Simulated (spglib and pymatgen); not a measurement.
Space group P6₃/mmc (No. 194); a = b = 3.3268 Å, c = 14.4163 Å, α = β = 90.00°, γ = 120.00°

```
atom  site  symmetry       x       y       z
----  ----  --------  ------  ------  ------
Hf      4f       3m.  0.3333  0.6667  0.0844
Sn      2d      -6m2  0.6667  0.3333  0.2500
C       2a      -3m.  0.0000  0.0000  0.0000
```

**Question.** Do the factor-group analysis of the Γ-point phonons.

**Answer.** Point group 6/mmm, 8 atoms in the primitive cell, 24 modes. Γ = A1g + 2B1g + E1g + 2E2g + 3A2u + 2B2u + 3E1u + 2E2u. Acoustic: A2u + E1u. IR active: 2A2u + 2E1u. Raman active: A1g + E1g + 2E2g. Silent: 2B1g + 2B2u + 2E2u. (Labels as in phonopy's character tables, standard setting.)

Coordinates from mp-4893 of the Materials Project (computed, not measured). Analysis: spglib and pymatgen, 0.01 Å.
